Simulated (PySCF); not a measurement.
Mo(NH)(S)(F)(NH2) (FH₃MoN₂S), SMILES [Mo](=[S])([NH2])(=[NH])[F], multiplicity 1.

Geometry optimised at PBE0-D3(BJ)/def2-SVP. The multiplicity is an assumed one; no other spin state was optimised. The structure was generated by enumeration; whether it is a known compound was not checked. The def2 effective core potentials stand for the cores of Mo; spin–orbit coupling is left out. The values are those of a single conformer.

The numbers are results of PySCF with TDA-PBE/def2-SVPD, not measurements.

Vertical excitations. Gas-phase values at a fixed geometry.

Problem. Estimate the UV-visible absorptions. (The exact figures need the calculation; the answer reports its results.)

Solution. 
```json
[
 {"state": "S1", "energy (eV)": "3.35", "λ (nm)": "370", "f": "0.000", "main pairs": "HOMO→LUMO 94 %"},
 {"state": "S2", "energy (eV)": "3.59", "λ (nm)": "346", "f": "0.002", "main pairs": "HOMO→LUMO+1 64 %, HOMO−1→LUMO 34 %"},
 {"state": "S3", "energy (eV)": "3.87", "λ (nm)": "321", "f": "0.010", "main pairs": "HOMO−1→LUMO+1 71 %"},
 {"state": "S4", "energy (eV)": "4.05", "λ (nm)": "306", "f": "0.017", "main pairs": "HOMO−2→LUMO 28 %, HOMO−1→LUMO 24 %, HOMO→LUMO+1 15 %, HOMO−1→LUMO+1 12 %"},
 {"state": "S5", "energy (eV)": "4.38", "λ (nm)": "283", "f": "0.003", "main pairs": "HOMO−2→LUMO 56 %, HOMO→LUMO+2 20 %, HOMO−2→LUMO+1 11 %"},
 {"state": "S6", "energy (eV)": "4.63", "λ (nm)": "268", "f": "0.009", "main pairs": "HOMO−2→LUMO+1 60 %, HOMO−1→LUMO+2 18 %"},
 {"state": "S7", "energy (eV)": "4.77", "λ (nm)": "260", "f": "0.001", "main pairs": "HOMO→LUMO+3 80 %"},
 {"state": "S8", "energy (eV)": "4.92", "λ (nm)": "252", "f": "0.007", "main pairs": "HOMO−1→LUMO+2 28 %, HOMO→LUMO+2 20 %, HOMO−4→LUMO 18 %, HOMO→LUMO+3 10 %"},
 {"state": "S9", "energy (eV)": "4.99", "λ (nm)": "249", "f": "0.001", "main pairs": "HOMO−3→LUMO+1 41 %, HOMO−3→LUMO 30 %, HOMO−4→LUMO 15 %"},
 {"state": "S10", "energy (eV)": "5.05", "λ (nm)": "245", "f": "0.011", "main pairs": "HOMO−1→LUMO+3 35 %, HOMO−1→LUMO+2 24 %, HOMO−4→LUMO 19 %, HOMO−3→LUMO 5 %"},
 {"state": "T1", "energy (eV)": "3.00", "λ (nm)": "414", "f": "0", "main pairs": "HOMO→LUMO 54 %, HOMO−1→LUMO 25 %, HOMO→LUMO+1 19 %"},
 {"state": "T2", "energy (eV)": "3.06", "λ (nm)": "406", "f": "0", "main pairs": "HOMO→LUMO 39 %, HOMO→LUMO+1 33 %, HOMO−1→LUMO 18 %, HOMO−1→LUMO+1 7 %"},
 {"state": "T3", "energy (eV)": "3.18", "λ (nm)": "389", "f": "0", "main pairs": "HOMO−1→LUMO 51 %, HOMO→LUMO+1 45 %"},
 {"state": "T4", "energy (eV)": "3.43", "λ (nm)": "362", "f": "0", "main pairs": "HOMO−1→LUMO+1 90 %"}
]
```
Triplets are in the Tamm–Dancoff approximation.
